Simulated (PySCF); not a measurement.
Gas-phase reaction: 3 BF(OH)2 ⇌ BF3.H2O + 2 HBO2 + H2O

Energies from PySCF, thermal terms from the rigid-rotor harmonic-oscillator model, ideal gas at 1 bar. † marks an energy on the PBE0/def2-TZVP geometry and frequencies; other levels use their own. MP2 freezes the core. 6-31G* has spherical d functions here. All species are closed-shell singlets. B3LYP is the form with VWN-RPA correlation. Adducts (BF3.H2O) have no counterpoise correction, and HF, PBE, BLYP, B3LYP and PBE0 lack dispersion. BF(OH)2, BF3.H2O: computed as isolated molecules; such fragments, hydroxides, amides, oligomers or adducts are transient or little studied in the gas. MP2 isn't extrapolated to the basis-set limit; its ΔH°(298 K) is 393.8 kJ in def2-SVP and 395.2 kJ in def2-TZVPP. The harmonic model lacks anharmonicity and excited electronic states, which grow with temperature; levels with a mode under 35 cm⁻¹ are left out. Internal rotation in BF(OH)2, BF3.H2O is treated as a harmonic vibration of one conformer, which makes the entropy rough.

ΔH° and ΔS° at 298 K: B3LYP/6-31G* 407 kJ, 167 J/K; MP2/def2-SVP† 394 kJ, 167 J/K; MP2/def2-TZVPP† 395 kJ, 167 J/K.

**Question.** With the heat capacities included, give log10 K (1 bar) at 600, 1000, 1200, 1600, 2500 K from B3LYP/6-31G*, MP2/def2-SVP†, MP2/def2-TZVPP†.

**Answer.** 
```
T (K)  B3LYP/6-31G*  MP2/def2-SVP†  MP2/def2-TZVPP†
-----  ------------  -------------  ---------------
600           -26.6          -25.4            -25.5
1000          -12.4          -11.7            -11.7
1200           -8.8           -8.2             -8.3
1600           -4.5           -4.0             -4.1
2500            0.1            0.4              0.4
```
